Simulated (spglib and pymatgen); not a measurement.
```yaml
crystal:
  lattice:
    - [7.66348, 0.00000, 0.00000]
    - [-2.42133, 9.22687, 0.00000]
    - [-1.18519, -3.30598, 9.00041]
  atoms:
    - { symbol: Y, position: [0.88630, 0.95820, 0.24000] }
    - { symbol: Y, position: [0.11370, 0.04180, 0.76000] }
    - { symbol: Y, position: [0.03130, 0.72960, 0.92050] }
    - { symbol: Y, position: [0.96870, 0.27040, 0.07950] }
    - { symbol: Y, position: [0.65330, 0.87680, 0.83540] }
    - { symbol: Y, position: [0.34670, 0.12320, 0.16460] }
    - { symbol: Co, position: [0.00000, 0.00000, 0.00000] }
    - { symbol: I, position: [0.64800, 0.54550, 0.72660] }
    - { symbol: I, position: [0.35200, 0.45450, 0.27340] }
    - { symbol: I, position: [0.73680, 0.90950, 0.53500] }
    - { symbol: I, position: [0.26320, 0.09050, 0.46500] }
    - { symbol: I, position: [0.08640, 0.37300, 0.81940] }
    - { symbol: I, position: [0.91360, 0.62700, 0.18060] }
    - { symbol: I, position: [0.45180, 0.81070, 0.09150] }
    - { symbol: I, position: [0.54820, 0.18930, 0.90850] }
    - { symbol: I, position: [0.21780, 0.73890, 0.65080] }
    - { symbol: I, position: [0.78220, 0.26110, 0.34920] }
```

**Question.** Give it as an XYZ file.

**Answer.** 
```xyz
17
Lattice="7.6635 0.0000 0.0000 -2.4213 9.2269 0.0000 -1.1852 -3.3060 9.0004" Properties=species:S:1:pos:R:3 pbc="T T T"
Y      4.1876     8.0478     2.1601
Y     -0.1306    -2.1269     6.8403
Y     -2.6177     3.6888     8.2849
Y      6.6747     2.2321     0.7155
Y      1.8934     5.3283     7.5189
Y      2.1635     0.5926     1.4815
Co     0.0000     0.0000     0.0000
I      2.7839     2.6311     6.5397
I      1.2730     3.2898     2.4607
I      2.8102     6.6231     4.8152
I      1.2468    -0.7022     4.1852
I     -1.2122     0.7327     7.3749
I      5.2691     5.1882     1.6255
I      1.3909     7.1777     0.8235
I      2.6660    -1.2568     8.1769
I     -0.8913     4.6662     5.8575
I      4.9483     1.2547     3.1429
```

The structure is the DFT-relaxed one (GGA, GGA+U or r2SCAN) of Materials Project entry mp-1106074. Worked out with spglib and pymatgen to 0.01 Å.
